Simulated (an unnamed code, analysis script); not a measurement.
Computed results, one entry a study.

```
Free-standing triangular Re monolayer, spacing 3.069 Å: E(q) by the generalised 
1.0
     3.06900    0.00000    0.00000
    -1.53450    2.65783    0.00000
     0.00000    0.00000   14.00000
Re
1
Direct
  0.00000 0.00000 0.50000
# method: PBE, PAW set soft_1; spin spirals by the generalised Bloch theorem, no spin–orbit coupling (and 2 further levels or steps)
# program: the unnamed code and analysis script 1
# settings of one run: cutoff 420 eV, 24×24×1 k-mesh, Fermi-Dirac occupations, smearing width 0.05 eV, cone angle 90 °, wavevectors 8, starting moments 1.24 μB
# notes: In doubt: warnings of the run leave room for a lower electronic state (unnamed code, analysis script), so energies may not be the lowest and differences between runs may mislead. No spin model is given, since the moments change too much along the path. The cell was taken as built, with atoms unrelaxed. In doubt: the program’s search for lower states was switched off, so a lower magnetic state than those reached may exist.
# lowest point of the path: q = (0.5, 0, 0), -181 meV a magnetic atom from q = 0
# highest point: 0 meV a magnetic atom
```

Wall times in the study that this comes from, which may hold more runs than are used here (unnamed code, Re, 1 atom, cutoff 420 eV), on shared hosts:

| run | level | k-mesh | hardware | runs | wall time |
| --- | --- | --- | --- | --- | --- |
| SCF | PBE, spin-polarised | 7×7×1 | 4 threads of Intel Xeon Platinum 8259CL at 2.50GHz (Skylake/Cascade Lake) | 1 | 5 s |
| SCF, from a saved state | PBE, spin-polarised | 20×20×1 | 4 threads of Intel Xeon Platinum 8259CL at 2.50GHz (Skylake/Cascade Lake) | 1 | 1.9 s |
| SCF, from a saved state | PBE, spin spiral | 24×24×1 | 1 thread of Intel Xeon Platinum 8259CL at 2.50GHz (Skylake/Cascade Lake) | 8 | 35 s to 14 min each |

Each time is that of one step. Some steps read the files of earlier runs, which need not all be listed here.

[Logs and program files are shortened in this print: banners, set-up blocks, solver, clock and traceback lines can be left out without a mark of their own.]

[Logs are printed without paths, hosts, clocks, repeated set-up lines and the standing remarks that a program may print on its own settings, such as how far it seeks lower states.]

[Hosts, paths, dates, database ids (printed as entryN), source tags and the programs' standing remarks are cut or masked in the printed files.]
